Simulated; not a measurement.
Planning a run of the program on LiPS3 (C2/m). The input:

```yaml
crystal:
  lattice:
    - [5.5578, -3.5035, 0.0]
    - [5.5578, 3.5035, 0.0]
    - [-3.7957895619, 0.0, 5.3074392707]
  atoms:
    - { symbol: Li, position: [0.7591184309, 0.2408815691, 0.0] }
    - { symbol: Li, position: [0.2408815691, 0.7591184309, 0.0] }
    - { symbol: P, position: [0.1535229576, 0.1535229576, 0.5780140654] }
    - { symbol: P, position: [0.8464770424, 0.8464770424, 0.4219859346] }
    - { symbol: S, position: [0.2240344925, 0.7759655075, 0.5] }
    - { symbol: S, position: [0.7759655075, 0.2240344925, 0.5] }
    - { symbol: S, position: [0.197106774, 0.197106774, 0.3187113102] }
    - { symbol: S, position: [0.802893226, 0.802893226, 0.6812886898] }
    - { symbol: S, position: [0.3227742362, 0.3227742362, 0.940813349] }
    - { symbol: S, position: [0.6772257638, 0.6772257638, 0.059186651] }
kpoints:
  mp_grid: { grid: [4, 4, 4] }
hamiltonian:
  xc: pbe
  pseudopotentials: { kind: paw, paw: { folder: soft_1 } }
scf:
  occupations: { method: fixed }
gw:
  n_empty_bands: 335
  ecut_chi: 150
  qp_bands: [v1, c1]
  qp_kpoints: []
  bse:
    transition_bands: [v14, c7]
    qp_source: scissors
    spin: singlet
    broadening: 0.15
    e_max: 8
    de: 0.05
    n_excitons: 12
    scissors: 0.0
```

```sh
dft run input.yaml --threads 2 --pin off --max-ram 92160MiB --backend cuda --events-out ev --progress --plain --runs-dir out --devices 1 --max-vram 13GiB
```

How long will it take on 1 × NVIDIA H100 80GB HBM3 (shared by 6 runs) with 2 threads of AMD EPYC 7R13 (Zen 3), shared host, and how much memory?

It took 67 s; on shared hardware allow 34 s to 2.2 min. Peak host memory was 3.0 GiB. The sizes that set the cost: 3981 plane waves a state, 24 irreducible k points, 361 bands summed, 873 plane waves in the screening, 6272 rows in the electron-hole matrix and 9 SCF cycles.

The kernel grows as the square of the matrix size, and full diagonalisation as its cube.

[Paths, hosts, dates, memory and timing lines, banners, echoed tables and standing remarks are left out of the program output.]

[Logs are printed without paths, hosts, clocks, repeated set-up lines and the standing remarks that a program may print on its own settings, such as how far it seeks lower states.]

[Runs of the session that timed out or met a known fault of the program may be left out.]

[Cells called generated may have been cut or substituted from an entry of the Crystallography Open Database or the Materials Project.]

[Hosts, paths, dates, database ids (printed as entryN), source tags and the programs' standing remarks are cut or masked in the printed files.]
